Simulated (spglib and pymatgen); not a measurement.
## SnH8(NCl3)2: a form to analyse

The cell below is in an arbitrary setting: basis, origin, orientation and order of atoms are not standard.

```cif
data_H8Cl6N2Sn
_chemical_formula_sum 'Cl6 H8 N2 Sn1'
_space_group_name_H-M_alt 'P 1'
_space_group_IT_number 1
_cell_length_a 12.41504
_cell_length_b 7.16783
_cell_length_c 12.41504
_cell_angle_alpha 30.000
_cell_angle_beta 146.443
_cell_angle_gamma 150.000
loop_
_space_group_symop_operation_xyz
  'x, y, z'
loop_
_atom_site_label
_atom_site_type_symbol
_atom_site_fract_x
_atom_site_fract_y
_atom_site_fract_z
_atom_site_occupancy
Cl1 Cl 0.91149 0.18616 0.20285 1
Cl2 Cl 0.43007 0.74190 0.68427 1
Cl3 Cl 0.91149 0.22332 0.68427 1
Cl4 Cl 0.43007 0.70474 0.20285 1
Cl5 Cl 0.91149 0.70474 0.68427 1
Cl6 Cl 0.43007 0.22332 0.20285 1
H1 H 0.86246 0.42243 0.25188 1
H2 H 0.09574 0.88899 0.25188 1
H3 H 0.47910 0.27235 0.63524 1
H4 H 0.86246 0.65571 0.25188 1
H5 H 0.47910 0.50563 0.63524 1
H6 H 0.86246 0.88899 0.01860 1
H7 H 0.47910 0.03907 0.86852 1
H8 H 0.24582 0.03907 0.63524 1
N1 N 0.92078 0.71403 0.19356 1
N2 N 0.42078 0.21403 0.69356 1
Sn1 Sn 0.67078 0.46403 0.44356 1
```

Task: Determine the space group and list the independent atoms.

Result: Cubic, point group m-3m, Pearson symbol cF68; the primitive cell holds 17 atoms. Sites, in one of the equivalent choices of origin:

Space group Fm-3m (No. 225); a = b = c = 10.1368 Å, α = β = γ = 90.00°

| atom | site | symmetry | x | y | z |
|---|---|---|---|---|---|
| Sn | 4a | m-3m | 0.0000 | 0.0000 | 0.0000 |
| H | 32f | .3m | 0.1917 | 0.1917 | 0.1917 |
| N | 8c | -43m | 0.2500 | 0.2500 | 0.2500 |
| Cl | 24e | 4m.m | 0.0000 | 0.0000 | 0.2407 |

Coordinates from mp-696275 of the Materials Project (computed, not measured). Worked out with spglib and pymatgen to 0.01 Å.
